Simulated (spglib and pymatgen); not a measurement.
An unreduced description of a crystal follows.

```
Dy4MnS7
1.0
    1.52346    -2.53043     5.83685
    3.33959     1.49129     1.00775
   -7.12475     2.78538    12.34808
Dy Mn S
4 1 7
Direct
  0.62871   0.60631   0.48203
  0.81001   0.11811   0.68693
  0.44091   0.10061   0.28283
  0.96231   0.15871   0.92043
  0.27191   0.07701   0.06663
  0.77471   0.71621   0.84783
  0.77601   0.42331   0.26333
  0.12861   0.61101   0.99133
  0.99601   0.89981   0.43633
  0.25081   0.32421   0.53993
  0.48231   0.78991   0.70283
  0.43921   0.52741   0.13473
```

Q: Determine the space group and list the independent atoms.

A: Monoclinic, point group m, Pearson symbol mS24; the primitive cell holds 12 atoms. Sites, in one of the equivalent choices of origin:

Space group Cm (No. 8); a = 12.521 Å, b = 3.794 Å, c = 11.448 Å, α = γ = 90.00°, β = 105.02°

```tsv
atom	site	symmetry	x	y	z
Dy	2a	m	0.3070	0.0000	0.2051
Dy	2a	m	0.1936	0.5000	0.8010
Dy	2a	m	0.0005	0.0000	0.0059
Dy	2a	m	0.3865	0.5000	0.5675
Mn	2a	m	0.1144	0.0000	0.4213
S	2a	m	0.2564	0.0000	0.6401
S	2a	m	0.2321	0.5000	0.3532
S	2a	m	0.1613	0.5000	0.0516
S	2a	m	0.3405	0.0000	0.9480
S	2a	m	0.4648	0.5000	0.2246
S	2a	m	0.0377	0.0000	0.7851
S	2a	m	0.0051	0.5000	0.4966
```

Coordinates from mp-1225337 of the Materials Project (computed, not measured). Analysis: spglib and pymatgen, 0.01 Å.
